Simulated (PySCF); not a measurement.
Gas-phase reaction: PH₃ + 2 SiH₃ + PH ⇌ 2 H₃SiPH₂

Computed with PySCF and rigid-rotor harmonic-oscillator thermochemistry at 1 bar. † marks an energy on the PBE0/def2-TZVP geometry and frequencies. MP2 and CCSD(T) freeze the core. Open shells (unrestricted): SiH₃ (multiplicity 2), PH (multiplicity 3); the rest are closed-shell singlets. MP2 isn't extrapolated to the basis-set limit; its ΔH°(298 K) is -511.0 kJ in def2-SVP and -561.8 kJ in def2-TZVPP. CCSD(T) isn't extrapolated to the basis-set limit; its ΔH°(298 K) is -499.9 kJ in def2-SVP and -546.8 kJ in def2-TZVPP. The harmonic model lacks anharmonicity and excited electronic states, which grow with temperature; levels with a mode under 35 cm⁻¹ are left out. Internal rotation in H₃SiPH₂ is treated as a harmonic vibration of one conformer, which makes the entropy rough.

ΔH° and ΔS° at 298 K: BLYP/def2-TZVP† -520 kJ, -281 J/K; CCSD(T)/def2-SVP† -500 kJ, -281 J/K; HF/def2-TZVP† -362 kJ, -281 J/K; M06-2X/def2-TZVP† -555 kJ, -281 J/K; MP2/def2-TZVPP† -562 kJ, -281 J/K.

### Question
With the heat capacities included, give log10 K (1 bar) at 500, 800, 1000, 1600, 2000 K from BLYP/def2-TZVP†, CCSD(T)/def2-SVP†, HF/def2-TZVP†, M06-2X/def2-TZVP†, MP2/def2-TZVPP†.

### Answer
```csv
T (K),BLYP/def2-TZVP†,CCSD(T)/def2-SVP†,HF/def2-TZVP†,M06-2X/def2-TZVP†,MP2/def2-TZVPP†
500,39.6,37.6,23.1,43.3,44.0
800,19.4,18.1,9.1,21.7,22.2
1000,12.7,11.7,4.5,14.6,14.9
1600,2.9,2.3,-2.2,4.1,4.3
2000,-0.3,-0.8,-4.4,0.7,0.8
```
